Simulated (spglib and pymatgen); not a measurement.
Cu$_{2}$Ag(SeO$_{5}$)$_{2}$ structure problem

```
CELL_PARAMETERS angstrom
      4.67137    -3.08062     0.00000
      4.67137     3.08062     0.00000
     -4.19890     0.00000     7.04638
ATOMIC_POSITIONS crystal
  Cu 0.00000 0.50000 0.00000
  Cu 0.50000 0.00000 0.00000
  Ag 0.50000 0.50000 0.50000
  Se 0.91760 0.91760 0.70654
  Se 0.08240 0.08240 0.29346
  O  0.82145 0.82145 0.83073
  O  0.17855 0.17855 0.16927
  O  0.78330 0.78330 0.47715
  O  0.21670 0.21670 0.52285
  O  0.27090 0.81290 0.75991
  O  0.72910 0.18710 0.24009
  O  0.18710 0.72910 0.24009
  O  0.81290 0.27090 0.75991
  O  0.32192 0.32192 0.95090
  O  0.67808 0.67808 0.04910
```

Q: Compute the reciprocal basis b1, b2, b3 (a_i·b_j = 2π δ_ij).

A: rows in 1/Å:
```
 0.6725  -1.0198   0.4008
 0.6725   1.0198   0.4008
 0.0000   0.0000   0.8917
```

Zone volume 1.223 Å⁻³.

Q: Reduce the Γ-centred 7×7×5 Monkhorst–Pack mesh by symmetry and time reversal: how many points are left?

A: 72 of 245.

Structure: Materials Project mp-1104157, relaxed with DFT. Worked out with spglib and pymatgen to 0.01 Å.
